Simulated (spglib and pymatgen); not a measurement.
Space group R-3m, hexagonal axes (No. 166); a = 7.016 Å, b = 7.016 Å, c = 17.617 Å, α = 90.00°, β = 90.00°, γ = 120.00°

```
atom  site  symmetry       x       y       z
----  ----  --------  ------  ------  ------
Ti      9e      .2/m  0.0000  0.5000  0.0000
Mn      3b       -3m  0.0000  0.0000  0.5000
Cu      6c        3m  0.0000  0.0000  0.1250
S       6c        3m  0.0000  0.0000  0.2542
S      18h        .m  0.1747  0.3495  0.0815
```

Q: List the spots of the zero-order Laue zone for the beam along [101].

A: one of each Friedel pair, out to 0.70 1/Å (kinematic intensities, thin crystal, no double diffraction; above 0.5 % of the strongest):

| hkl | g (1/Å) | d (Å) | I (%) |
|---|---|---|---|
| 1 -1 -1 | 0.174 | 5.744 | 27 |
| 2 -2 -2 | 0.348 | 2.872 | 41 |
| 030 | 0.494 | 2.025 | 13 |
| 3 0 -3 | 0.522 | 1.915 | 59 |
| 3 -3 -3 | 0.522 | 1.915 | 18 |
| 1 -4 -1 | 0.596 | 1.678 | 2.0 |
| 4 -1 -4 | 0.635 | 1.574 | 7.7 |
| 4 -4 -4 | 0.696 | 1.436 | 100 |

Structure: Materials Project mp-1217139, relaxed with DFT. Analysis: spglib and pymatgen, 0.01 Å.
